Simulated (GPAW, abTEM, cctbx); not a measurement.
## ScCo3C: the scripts behind a bonding study

Short scripts, each with its output. The structure was built from the perovskite structure type, with a starting volume within about 10 % of a database entry's, and then relaxed; it need not be the stable form.

**1. Relax the structure**

```text
cell
1.0
     3.892100390    0.000000000    0.000000000
     0.000000000    3.892100390    0.000000000
     0.000000000    0.000000000    3.892100390
Sc C Co
1 1 3
Direct
0.000000000 0.000000000 0.000000000
0.500000000 0.500000000 0.500000000
0.000000000 0.500000000 0.500000000
0.500000000 0.000000000 0.500000000
0.500000000 0.500000000 0.000000000
```

```python
from ase.constraints import FixSymmetry
from ase.filters import FrechetCellFilter
from ase.io import read, write
from ase.optimize import BFGS
from ase.parallel import parprint
from gpaw import GPAW, PW, FermiDirac

atoms = read("start.vasp")
atoms.set_initial_magnetic_moments([0, 0, 2, 2, 2])
atoms.set_constraint(FixSymmetry(atoms))
atoms.calc = GPAW(mode=PW(670), xc="PBE", kpts={"size": (5, 5, 5), "gamma": True},
                 occupations=FermiDirac(0.1), maxiter=120, symmetry={"tolerance": 1e-5}, txt="relax.txt")
BFGS(FrechetCellFilter(atoms), maxstep=0.15).run(fmax=0.03, steps=40)
parprint("cell  %.4f %.4f %.4f  %.2f %.2f %.2f" % tuple(atoms.cell.cellpar()))
parprint("volume %.3f A^3, largest force %.3f eV/A, largest stress %.2f GPa" % (atoms.get_volume(), abs(atoms.get_forces()).max(), 160.218 * abs(atoms.get_stress()).max()))
atoms.set_constraint()
write("relaxed.vasp", atoms, direct=True)
```

```console
$ OMP_NUM_THREADS=1 mpirun -n 4 gpaw python run.py > gpaw.log
```

```text
      Step        Energy          fmax
BFGS:    0      -40.078324        0.822063
BFGS:    1      -40.105301        0.731731
BFGS:    2      -40.199964        0.063005
BFGS:    3      -40.200922        0.003648
cell  3.8155 3.8155 3.8155  90.00 90.00 90.00
volume 55.548 A^3, largest force 0.000 eV/A, largest stress 0.05 GPa
```

Time: 42 s on 4 cores of Arm Neoverse V2 (shared host), peak memory 0.9 GiB.

**2. Build the all-electron density and subtract free atoms**

```text
cell
1.0
     3.815541280    0.000000000    0.000000000
     0.000000000    3.815541280    0.000000000
     0.000000000    0.000000000    3.815541280
Co Sc C
3 1 1
Direct
0.000000000 0.500000000 0.500000000
0.500000000 0.000000000 0.500000000
0.500000000 0.500000000 0.000000000
0.000000000 0.000000000 0.000000000
0.500000000 0.500000000 0.500000000
```

```python
import numpy as np
from ase.io import read
from ase.units import Bohr
from gpaw import GPAW, PW, FermiDirac
from gpaw.calculator import GPAW as OldGPAW
from gpaw.mpi import serial_comm, world
from scipy.special import erfc
from scipy.spatial import cKDTree

atoms = read("cell.vasp")
atoms.set_initial_magnetic_moments([2, 2, 2, 0, 0])
atoms.calc = GPAW(mode=PW(550), xc="PBE", kpts={"size": (6, 6, 6), "gamma": True},
                 occupations=FermiDirac(0.1), maxiter=120, symmetry={"tolerance": 1e-5}, txt="scf.txt")
atoms.get_potential_energy()
rho = atoms.calc.get_all_electron_density(gridrefinement=2)
moments = atoms.get_magnetic_moments() if atoms.calc.get_number_of_spins() == 2 else np.zeros(len(atoms))
total = atoms.get_magnetic_moment() if moments.any() else 0.0
if world.rank == 0:
    free = OldGPAW(mode=PW(550), xc="PBE", txt=None, communicator=serial_comm)
    neutral = atoms.copy()
    neutral.set_initial_magnetic_moments(None)
    free.initialize(neutral)
    free.set_positions(neutral)
    drho = rho - free.get_all_electron_density(gridrefinement=2)
    # GPAW starts from confined atoms: exchange their smooth part for that of the datasets' free atoms
    h = np.stack(np.meshgrid(*[np.fft.fftfreq(n, 1 / n) for n in drho.shape], indexing="ij"), -1)
    gabs = np.linalg.norm(h @ atoms.cell.reciprocal(), axis=-1)
    tails = np.fft.fftn(free.get_pseudo_density(gridrefinement=2))
    g, form, v0 = np.linspace(0, gabs.max(), 1500), {}, 0
    for e in set(atoms.symbols):
        idx = atoms.symbols.search(e)
        d = free.setups[idx[0]].data
        r, w = d.rgd.r_g * Bohr, d.rgd.r_g**2 * d.rgd.dr_g
        j0 = np.sinc(2 * g[:, None] * r)
        smooth = sum(f * p**2 for f, p in zip(d.f_j, d.phit_jg)) + np.sqrt(4 * np.pi) * d.nct_g
        full = sum(f * p**2 for f, p in zip(d.f_j, d.phi_jg)) + np.sqrt(4 * np.pi) * d.nc_g
        phase = sum(np.exp(-2j * np.pi * h @ s) for s in atoms.get_scaled_positions()[idx])
        tails -= np.interp(gabs, g, j0 @ (smooth * w)) * phase * drho.size / atoms.get_volume()
        form[e] = j0 @ (full * w)
        v0 += 2 * np.pi / 3 * 14.3996 * (full * w * r**2).sum() * len(idx)  # V A^3
    tails *= 0.5 * erfc((gabs - 1.8) / 0.25)  # the tails differ at long wavelengths alone
    drho += np.fft.ifftn(tails).real  # crystal minus superposed spherical free atoms
    np.save("drho.npy", drho)
    dv = atoms.get_volume() / drho.size
    print("grid", drho.shape, " electrons %.3f" % (rho.sum() * dv), " moved by bonding %.3f e" % (abs(drho).sum() * dv / 2))
    pts = np.indices(drho.shape).reshape(3, -1).T / drho.shape @ atoms.cell
    shifts = (np.indices((3, 3, 3)).reshape(3, -1).T - 1) @ atoms.cell
    images = (atoms.positions[None] + shifts[:, None]).reshape(-1, 3)
    dist, idx = cKDTree(images).query(pts, k=4)
    out = drho.ravel()[dist[:, 0] > 0.5]
    print("deformation density beyond 0.5 A of the nuclei: max %.3f, min %.3f e/A^3" % (out.max(), out.min()))
    tie = dist < dist[:, :1] + 1e-4
    q = -np.bincount((idx % len(atoms))[tie], (drho.ravel()[:, None] / tie.sum(1, keepdims=True) * tie)[tie], len(atoms)) * dv
    print("atom        x       y       z   Voronoi charge  moment")
    for a, s, c, m in zip(atoms, atoms.get_scaled_positions(), q, moments):
        print("%-2s%-3d %7.4f %7.4f %7.4f %10.3f %10.2f" % (a.symbol, a.index + 1, *s, c, m))
    np.savez("free.npz", g=g, **form)
    print("mean inner potential of superposed free atoms %.3f V" % (v0 / atoms.get_volume()))
    print("total magnetic moment %.3f muB" % total)
```

```console
$ OMP_NUM_THREADS=1 mpirun -n 4 gpaw python run.py > gpaw.log
```

```text
grid (42, 42, 42)  electrons 108.000  moved by bonding 0.743 e
deformation density beyond 0.5 A of the nuclei: max 0.408, min -0.128 e/A^3
atom        x       y       z   Voronoi charge  moment
Co1    0.0000  0.5000  0.5000     -0.022      -0.00
Co2    0.5000  0.0000  0.5000     -0.022      -0.00
Co3    0.5000  0.5000  0.0000     -0.022      -0.00
Sc4    0.0000  0.0000  0.0000      0.290       0.00
C 5    0.5000  0.5000  0.5000     -0.225      -0.00
mean inner potential of superposed free atoms 26.764 V
total magnetic moment -0.000 muB
```

Time: 23 s.

**3. Fourier-transform the difference**

```python
from cctbx import adptbx, crystal, miller, xray
from cctbx.eltbx import tiny_pse
import numpy as np

cs = crystal.symmetry(unit_cell=(3.8155, 3.8155, 3.8155, 90, 90, 90), space_group_symbol='Hall: -P 4 2 3')  # Pm-3m
atoms = [  # label, site, U (iso, or U11 U22 U33 U12 U13 U23 in A^2), occupancy
    ("Co1", (0, 0.5, 0.5), 0.0000, 1),
    ("Sc1", (0, 0, 0), 0.0000, 1),
    ("C1", (0.5, 0.5, 0.5), 0.0000, 1),
]
xs = xray.structure(crystal_symmetry=cs)
for label, site, u, occ in atoms:
    u = adptbx.u_cif_as_u_star(cs.unit_cell(), u) if isinstance(u, tuple) else u
    xs.add_scatterer(xray.scatterer(label, site=site, u=u, occupancy=occ))
xs.scattering_type_registry(table="wk1995")
drho = np.load("drho.npy")
T = np.array([[1, 0, 0], [0, 1, 0], [0, 0, 1]])  # conventional axes in terms of the primitive ones
dF = np.fft.ifftn(drho) * 55.54801  # electrons a conventional cell, indexed by primitive hkl
ms = miller.build_set(cs, anomalous_flag=False, d_min=0.9).sort("resolution")
iam = ms.structure_factors_from_scatterers(xs, algorithm="direct").f_calc()
p1 = xs.expand_to_p1()
z = np.array([tiny_pse.table(sc.scattering_type).atomic_number() for sc in p1.scatterers()])
x = np.array(p1.sites_frac())
free = np.load("free.npz")
print("static structure factors of the conventional cell: F in electrons, V (Mott-Bethe) in volts")
print("   h  k  l      d  |F| table  |F| free   |F| DFT   change   |V| free  |V| DFT  change %")
for h, d, table in list(zip(ms.indices(), ms.d_spacings().data(), iam.data()))[:16]:
    df = dF[tuple(np.rint(np.linalg.solve(T, h)).astype(int))]
    phase = np.exp(2j * np.pi * x @ h)
    f = sum(np.interp(1 / d, free["g"], free[sc.scattering_type]) * p for sc, p in zip(p1.scatterers(), phase))
    fz = (z * phase).sum()
    c = 14.3996 * d * d / (np.pi * cs.unit_cell().volume())
    v0, v1 = abs(fz - f) * c, abs(fz - f - df) * c
    print("%4d%3d%3d %7.4f %9.3f %9.3f %9.3f %8.3f %9.3f %8.3f %8s" % (h + (d, abs(table), abs(f), abs(f + df), abs(f + df) - abs(f), v0, v1, "%.1f" % (100 * (v1 / v0 - 1)) if v0 > 0.02 else "-")))
```

```console
$ python run.py
```

```text
static structure factors of the conventional cell: F in electrons, V (Mott-Bethe) in volts
   h  k  l      d  |F| table  |F| free   |F| DFT   change   |V| free  |V| DFT  change %
   0  1  0  3.8155    10.949    10.936    11.225    0.289     1.278    0.931    -27.1
   0  1  1  2.6980     2.284     2.251     2.303    0.052     1.352    1.383      2.3
   1  1  1  2.2029    71.631    71.276    71.158   -0.118     9.900    9.948      0.5
   0  2  0  1.9077    73.121    72.772    72.828    0.056    10.580   10.563     -0.2
   0  2  1  1.7063     7.889     7.797     7.873    0.076     1.010    0.992     -1.8
   1  2  1  1.5577     2.777     2.680     2.550   -0.130     0.537    0.511     -4.8
   0  2  2  1.3490    59.447    59.321    59.281   -0.040     7.310    7.316      0.1
   1  2  2  1.2718     6.499     6.451     6.451    0.000     0.741    0.741     -0.0
   0  3  0  1.2718     6.499     6.451     6.129   -0.322     0.741    0.784      5.8
   0  3  1  1.2066     2.440     2.383     2.505    0.122     0.286    0.301      5.1
   1  3  1  1.1504    49.088    49.052    49.043   -0.009     5.127    5.128      0.0
   2  2  2  1.1014    50.945    50.945    50.885   -0.061     5.712    5.718      0.1
   0  3  2  1.0582     5.533     5.512     5.385   -0.126     0.600    0.611      1.9
   1  3  2  1.0197     1.924     1.899     1.962    0.063     0.163    0.168      3.3
   0  4  0  0.9539    45.158    45.206    45.174   -0.032     4.715    4.717      0.1
   2  3  2  0.9254     4.770     4.772     4.716   -0.056     0.511    0.515      0.8
```

Time: 0.23 s on 1 core of Arm Neoverse V2 (shared host), peak memory 0.08 GiB.

**4. Propagate a plane wave with and without the bonding term**

```python
import abtem
import numpy as np
from ase.build import make_supercell
from ase.io import read

abtem.config.set({"dask.lazy": False, "fft": "fftw", "diagnostics.progress_bar": False})
M = [[0, 0, -1], [-1, 1, 0], [1, 1, 0]]  # rows: x, y and beam direction in the primitive cell's axes
unit = make_supercell(read("cell.vasp"), M)
unit.set_cell(list(unit.cell.lengths()) + [90, 90, 90], scale_atoms=True)
unit.positions[:, 2] += 0.6745  # keeps atomic planes off the slice boundaries
unit.wrap()
slab = unit * (1, 1, 72)
print(slab.get_chemical_formula(), "| box %.2f x %.2f x %.2f A" % tuple(slab.cell.lengths()))

# change of the potential by bonding, from the DFT deformation density (Poisson's equation term by term)
drho = np.load("drho.npy")
prim = read("cell.vasp")
h = np.stack(np.meshgrid(*[np.fft.fftfreq(n, 1 / n) for n in drho.shape], indexing="ij"), -1).reshape(-1, 3).astype(int)
g2 = ((h @ prim.cell.reciprocal()) ** 2).sum(1)
keep = (g2 > 0) & (g2 < 2.5**2)
shape = (110, 155, 32)
vg = np.zeros(shape, complex)
hm = h[keep] @ np.array(M).T
move = np.exp(-2j * np.pi * hm[:, 2] * (0.6745 / unit.cell[2, 2] - 0.5 / shape[2]))  # the same shift, sampled at mid-points
vg[tuple(hm.T % np.array(shape)[:, None])] = -14.3996 / np.pi * (np.fft.fftn(drho).ravel() / drho.size)[keep] / g2[keep] * move
dV = np.fft.ifftn(vg).real * vg.size
dV = dV.reshape(110, 155, 4, 8).mean(3) * unit.cell[2, 2] / 4  # V A, projected in each slice
dV = np.tile(dV.transpose(2, 0, 1), (72, 1, 1))


def build(atoms):
    p = abtem.Potential(atoms, gpts=(110, 155), slice_thickness=[slab.cell[2, 2] / 288] * 288,
                        parametrization="lobato", projection="infinite", exit_planes=24).build()
    p.array[:] += BONDING * dV
    return p


def potentials():
    yield build(slab)  # atoms at rest


for label, BONDING in (("IAM", 0.0), ("DFT", 1.0)):
    print("=====", label)
    potential = build(slab)
    print("grid", potential.gpts, "slices", potential.num_slices)
    thickness = potential.exit_thicknesses
    wave = abtem.PlaneWave(energy=200000)
    dp = np.mean([wave.multislice(p).diffraction_patterns(max_angle="valid").array for p in potentials()], axis=0)
    hkl = [(0, 0, 0), (0, 0, 1), (1, -1, 0), (1, -1, 1), (0, 0, 2), (1, -1, 2), (2, -2, 0)]
    nx, ny = dp.shape[-2:]
    print("intensity of each beam, fraction of the incident wave")
    print("  t (A)" + "".join("%9s" % " ".join(map(str, h)) for h in hkl) + "  diffuse    total")
    grid = np.zeros((nx, ny), bool)
    grid[nx // 2 % 1::1, ny // 2 % 1::1] = True
    for t, a in list(zip(thickness, dp))[1:]:
        idx = [np.rint(np.array(M) @ np.linalg.solve([[1, 0, 0], [0, 1, 0], [0, 0, 1]], h)).astype(int) for h in hkl]
        print("%7.1f" % t + "".join("%9.5f" % a[nx // 2 + i[0] * 1, ny // 2 + i[1] * 1] for i in idx) + "%9.4f%9.4f" % (a[~grid].sum(), a.sum()))
```

```console
$ python run.py
```

```text
C144Co432Sc144 | box 3.82 x 5.40 x 388.51 A
===== IAM
grid (110, 155) slices 288
intensity of each beam, fraction of the incident wave
  t (A)    0 0 0    0 0 1   1 -1 0   1 -1 1    0 0 2   1 -1 2   2 -2 0  diffuse    total
   32.4  0.60044  0.00024  0.00233  0.03090  0.02868  0.00083  0.01593   0.0000   0.9962
   64.8  0.81684  0.00756  0.00260  0.01478  0.00235  0.00012  0.00242   0.0000   0.9906
   97.1  0.73936  0.01116  0.01229  0.01037  0.01678  0.00259  0.00534   0.0000   0.9897
  129.5  0.57232  0.01667  0.01885  0.03509  0.00650  0.00085  0.00677   0.0000   0.9871
  161.9  0.73135  0.05173  0.01438  0.00833  0.00506  0.00033  0.00058   0.0000   0.9858
  194.3  0.51588  0.02735  0.04652  0.02759  0.00715  0.00580  0.00596   0.0000   0.9851
  226.6  0.51779  0.09635  0.01723  0.02201  0.00002  0.00100  0.00151   0.0000   0.9819
  259.0  0.53119  0.07533  0.05563  0.00852  0.00358  0.00774  0.00136   0.0000   0.9800
  291.4  0.35988  0.11007  0.03736  0.02465  0.00279  0.00464  0.00320   0.0000   0.9768
  323.8  0.42916  0.15600  0.03679  0.01039  0.00035  0.00222  0.00006   0.0000   0.9741
  356.1  0.35363  0.10953  0.05976  0.01135  0.00627  0.00999  0.00147   0.0000   0.9714
  388.5  0.28040  0.20220  0.02374  0.01810  0.00126  0.00216  0.00101   0.0000   0.9663
===== DFT
grid (110, 155) slices 288
intensity of each beam, fraction of the incident wave
  t (A)    0 0 0    0 0 1   1 -1 0   1 -1 1    0 0 2   1 -1 2   2 -2 0  diffuse    total
   32.4  0.60064  0.00010  0.00217  0.03110  0.02855  0.00069  0.01592   0.0000   0.9962
   64.8  0.82341  0.00534  0.00240  0.01440  0.00231  0.00006  0.00243   0.0000   0.9906
   97.1  0.74562  0.00764  0.01184  0.01114  0.01620  0.00213  0.00532   0.0000   0.9897
  129.5  0.58681  0.01164  0.01630  0.03534  0.00594  0.00054  0.00719   0.0000   0.9871
  161.9  0.76112  0.03820  0.01434  0.00776  0.00453  0.00033  0.00062   0.0000   0.9859
  194.3  0.53899  0.01884  0.04004  0.02982  0.00576  0.00459  0.00647   0.0000   0.9853
  226.6  0.56896  0.07426  0.01440  0.02095  0.00013  0.00082  0.00151   0.0000   0.9823
  259.0  0.58414  0.05538  0.04885  0.00971  0.00235  0.00639  0.00152   0.0000   0.9807
  291.4  0.41419  0.08760  0.02739  0.02595  0.00300  0.00354  0.00369   0.0000   0.9776
  323.8  0.51862  0.12172  0.03202  0.00805  0.00011  0.00187  0.00006   0.0000   0.9750
  356.1  0.41861  0.08631  0.04540  0.01355  0.00544  0.00846  0.00217   0.0000   0.9724
  388.5  0.37063  0.16608  0.01684  0.01653  0.00088  0.00154  0.00131   0.0000   0.9672
```

Time: 6.1 s.

[Outputs are excerpts: Python notices, other lines and further rows are left out; steps that failed or that the build refused (PBEsol, TPSS) are not shown.]

[Logs are printed without paths, hosts, clocks, repeated set-up lines and the standing remarks that a program may print on its own settings, such as how far it seeks lower states.]
